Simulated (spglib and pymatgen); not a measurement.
# EuNiGe in P2₁/c

Space group P2₁/c (No. 14); a = 6.118 Å, b = 6.174 Å, c = 7.528 Å, α = 90.00°, β = 120.62°, γ = 90.00°

```
atom  site  symmetry       x       y       z
----  ----  --------  ------  ------  ------
Eu      4e         1  0.3024  0.1394  0.1057
Ni      4e         1  0.1136  0.5959  0.1733
Ge      4e         1  0.7761  0.3552  0.0770
```

Task: How many optical modes are there at Γ, of which symmetry, and which show in IR and Raman spectra?

Result: Point group 2/m, 12 atoms in the primitive cell, 36 modes. Γ = 9Ag + 9Bg + 9Au + 9Bu. Acoustic: Au + 2Bu. IR active: 8Au + 7Bu. Raman active: 9Ag + 9Bg. Silent: none. (Labels as in phonopy's character tables, standard setting.)

The structure is the DFT-relaxed one (GGA, GGA+U or r2SCAN) of Materials Project entry mp-5887. Worked out with spglib and pymatgen to 0.01 Å.
